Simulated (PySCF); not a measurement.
Gas-phase reaction: 4 H + 3 SiH₃ + 3 CH₃CO (acetyl) = 2 (CH₃)₃SiOH + H₂SiO

Computed with PySCF and rigid-rotor harmonic-oscillator thermochemistry at 1 bar. † marks an energy on the PBE0/def2-TZVP geometry and frequencies; other levels use their own. CCSD(T) freezes the core. 6-31G* has spherical d functions here. Open shells (unrestricted): H (multiplicity 2), SiH₃ (multiplicity 2), CH₃CO (acetyl) (multiplicity 2); the rest are closed-shell singlets. B3LYP is the form with VWN-RPA correlation. H₂SiO: computed as isolated molecules; such fragments, hydroxides, amides, oligomers or adducts are transient or little studied in the gas. CCSD(T) isn't extrapolated to the basis-set limit. Warning, large T1 diagnostic: H₂SiO (CCSD(T)/def2-SVP†).

```tsv
level	ΔH°(298 K), kJ
B3LYP/6-31G*	-2269
BLYP/def2-TZVP†	-2254
CCSD(T)/def2-SVP†	-2228
HF/def2-TZVP†	(withheld)
M06-2X/def2-TZVP†	(withheld)
PBE/def2-SVP	(withheld)
LDA/def2-TZVP†	(withheld)
ωB97M-V/def2-TZVP†	-2487
```

**Question.** Fill in the missing entries.

**Answer.** 
- HF/def2-TZVP†, ΔH°(298 K), kJ: -1913
- M06-2X/def2-TZVP†, ΔH°(298 K), kJ: -2468
- PBE/def2-SVP, ΔH°(298 K), kJ: -2231
- LDA/def2-TZVP†, ΔH°(298 K), kJ: -2639
